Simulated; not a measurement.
Output of an unnamed-code run (abridged):

```
WARN the atoms were moved onto the symmetric positions of the space group found under crystal.symmetry.tolerance 1.0e-5 (fractional …
WARN output.stress: scf.convergence.dr2_threshold = 1e-7 eV (the SCF's general default) is looser than the 3e-10 eV advised for a printed stress (1e-10 eV for …
WARN output.stress: scf.exx.energy_threshold = 1e-6 eV is looser than the 3e-8 eV advised for a stress under a hybrid functional (1e-8 eV for each atom of the …
WARN dft: RAYON_NUM_THREADS=1 ignored (pool sized by the plan → 1); use --threads N
Pseudopotentials: kind: paw
Pseudopotential: Mg, paw, valence charge 10
Pseudopotential: I, paw, valence charge 17
davidson cushion auto → on  (no smearing: the cushion is to keep the highest requested band from converging to the state above it …
Crystal: 3 atoms, lattice volume = 108.329 Å³
Basis set: ecut = 420 eV, 2057 PW (Γ), exchange–correlation on 60×60×96 points (8 copies of the dense FFT grid, shifted against one another)
Bands: 27, of which v1, the nominal top of the filled ones, is band 22 counted from 1 (21 counted from 0)
Symmetry: 12 space group operations
Space group: P-3m1 (ITA 164), of the structure as read, at distance tolerance 4.8e-5 Å
k-points: 8 of 32
PAW frozen core: Mg, regenerated for the run's functional, and the local potential with it
PAW frozen core: I, regenerated for the run's functional, and the local potential with it
Initial density: superposition of atomic densities (neutral atoms: chi_scale 0, normalization atom), corrected by the library's trained network
Initial wavefunctions: pseudopotential atomic-orbital guess
Eigensolver: davidson
Functional: x = pbe(κ = 0.804, μ = 0.2195149727645171), c = pbe(β = 0.06672455060314922), warm-up for x = pbe(κ = 0.804, μ = 0.2195149727645171) + 0.25 (exact − pbe) at short range (hse, ω = 0.20786987370883472 Å⁻¹), c = pbe(β = [...]
   [... inner SCF lines left out ...]
SCF 1 stopped early in 2 iterations: F = -16952.786190 eV  dr2 = 3.10e-4
Functional: x = pbe(κ = 0.804, μ = 0.2195149727645171) + 0.25 (exact − pbe) at short range (hse, ω = 0.20786987370883472 Å⁻¹), c = pbe(β = 0.06672455060314922); HSE06 as pw.x's `hse` composes it (authors' and Libxc's form: `xc: wpbeh`)
Exchange kernel: α = 0.2500, screened, ω = 0.2079 Å⁻¹, Wigner–Seitz truncation, v(0) = 1030.1766 eV·Å³, q-mesh 4×4×2, nearest image of the exchange supercell L = 14.21 Å, pair-density grid 18×18×30, without the augmentation charges, whose exchange [...]
SCF 2 stopped early in 8 iterations: F = -16962.695453 eV  dr2 = 1.20e-7
hybrid outer 1: dexx = +5.127e-3 eV, tail = 3.73e-5 eV
Exchange kernel: α = 0.2500, screened, ω = 0.2079 Å⁻¹, Wigner–Seitz truncation, v(0) = 1030.1766 eV·Å³, q-mesh 4×4×2, nearest image of the exchange supercell L = 14.21 Å, pair-density grid 18×18×30, without the augmentation charges, whose exchange [...]
SCF 3 converged in 4 iterations: F = -16962.695336 eV  dr2 = 1.01e-9
hybrid outer 2: dexx = +2.597e-7 eV, tail = 1.84e-8 eV, Δε = 2.82e-3 eV (about 1.15e-4 eV left of the loop's levels), ΔF = 1.10e-2 eV/Å (tail 2.01e-3)
Exchange kernel: α = 0.2500, screened, ω = 0.2079 Å⁻¹, Wigner–Seitz truncation, v(0) = 1030.1766 eV·Å³, q-mesh 4×4×2, nearest image of the exchange supercell L = 14.21 Å, pair-density grid 18×18×30, without the augmentation charges, whose exchange [...]
SCF 4 converged in 2 iterations: F = -16962.695336 eV  dr2 = 2.71e-10
hybrid outer 3: dexx = +2.122e-10 eV, tail = 7.42e-10 eV, Δε = 2.71e-5 eV (about 1.14e-5 eV left of the loop's levels), ΔF = 8.61e-5 eV/Å (tail 1.35e-4)
hybrid SCF converged: 3 outer / 14 inner (+2 warm-up), last move |dexx| = 2.12e-10 eV, tail = 7.42e-10 eV
Stability not checked (fock_operator)
Free energy (F): -16962.695336 eV
Frozen-core exchange: fock
Harris-Foulkes:  -16962.695336 eV  (|F-HF|=2.55e-11)
Internal energy: -16962.695336 eV  (E = F + TS)
E sigma→0 (E₀):  -16962.695336 eV
Fermi energy:    3.523184 eV
--- Per-component energies (eV) ---
  E_band       = -1260.379696
  E_kinetic    = 453.191116
  E_local      = -6069.729123  (includes V_loc(G=0)·N_el)
  E_nonlocal   = -87.092954
  E_hartree    = 2855.733855
  E_xc         = -230.338471
  E_vxc        = -236.507736  (∫ρ·V_xc dr)
  E_exx        = -151.808875  (= α·E_x^exact, valence–valence)
  E_paw        = -9838.457067  (= ΣΔE_a)
  E_vpaw       = -728.091280  (= ΣTr[D̂ρ^β])
  E_aug_tail   = -0.000012  (compensation charges beyond the density's cutoff)
  E_ewald      = -3893.443881
  E_core_change = -0.749923  (= ΣΔE_core)
  E_smearing   = -0.000000  (= −TS)
  E_closure    = 0.000000  (closes the sum)
  Σ components = -16962.695336   (vs F -16962.695336, Δ=0.00e0)
--- Forces (eV/Å), atoms counted from 1 ---
  atom   1  Mg     0.00000000     0.00000000     0.00000000
  atom   2  I     -0.00000000     0.00000000    -0.10455766
  atom   3  I      0.00000000    -0.00000000     0.10455766
  max |Σ_I F_I| component: 5.39e-32 eV/Å
--- Stress (GPa, compression-positive) ---
       -0.160236       0.000000       0.000000
        0.000000      -0.160236      -0.000000
        0.000000       0.000000      -0.070565
  P = ⅓ Tr σ = -0.1303 GPa (-1.303 kbar)
  The stress holds the Pulay correction. Without it, at fixed plane waves, as pw.x and ABINIT print it: P = -0.1483 GPa
--- Band table (eV; the first three rows and the last of 8) ---
  k-point 0: bands = ["-76.6565", "-42.3385", "-42.3385", "-42.3379", "-42.3379", "-42.3253", "-42.3253", "-42.3251", "-42.3251", "-42.3187", "-42.3184", "-41.5529", "-41.5506", "-41.5506", "-9.3488", "-8.6264", "0.0433", "3.1514", "3.1514", [...]
  k-point 1: bands = ["-76.6565", "-42.3385", "-42.3385", "-42.3379", "-42.3379", "-42.3252", "-42.3252", "-42.3252", "-42.3252", "-42.3186", "-42.3185", "-41.5529", "-41.5506", "-41.5506", "-9.2400", "-8.7697", "0.7469", "2.3221", "3.2182", [...]
  k-point 2: bands = ["-76.6565", "-42.3382", "-42.3380", "-42.3380", "-42.3376", "-42.3256", "-42.3255", "-42.3249", "-42.3249", "-42.3185", "-42.3183", "-41.5525", "-41.5516", "-41.5508", "-9.0358", "-8.4775", "0.3880", "1.4027", "2.0922", [...]
  k-point 7: bands = ["-76.6565", "-42.3381", "-42.3377", "-42.3377", "-42.3374", "-42.3256", "-42.3254", "-42.3251", "-42.3251", "-42.3183", "-42.3182", "-41.5522", "-41.5521", "-41.5514", "-8.5789", "-8.4201", "0.1938", "0.7268", "1.3581", [...]
```

The structure:

```
CELL_PARAMETERS angstrom
      4.19568     0.00000     0.00000
     -2.09784     3.63356     0.00000
      0.00000     0.00000     7.10573
ATOMIC_POSITIONS crystal
  Mg 0.00000 0.00000 0.00000
  I  0.33333 0.66667 0.23408
  I  0.66667 0.33333 0.76592
```

Q: What input produced this log?

A: Other spellings and defaults could give the same log, and not every line can be read from it. The input that was run (DFT, HSE06, plane waves, default PAW files made with PBE):

Input for the unnamed code:
```yaml
# MgI2
crystal:
  lattice:
    - [4.195680, 0.000000, 0.000000]
    - [-2.097840, 3.633565, 0.000000]
    - [0.000000, 0.000000, 7.105730]
  atoms:
    - { symbol: Mg, position: [0.000000, 0.000000, 0.000000] }
    - { symbol: I, position: [0.333333, 0.666667, 0.234080] }
    - { symbol: I, position: [0.666667, 0.333333, 0.765920] }
basis:
  ecutwfc: 420.0
kpoints:
  mp_grid: { grid: [4, 4, 2] }
hamiltonian:
  xc: hse06
  pseudopotentials: { kind: paw }
scf:
  occupations: { method: fixed }
output:
  forces: true
  eigenvalues: true
  stress: true
```

The starting cell comes from a database of computed structures (which also holds hypothetical and non-ambient phases and stackings), without a prior relaxation at this level. Spin-orbit coupling is off. The unnamed code's pressure includes its estimate of the finite-basis (Pulay) stress.

The unnamed code is a program for electronic structure.
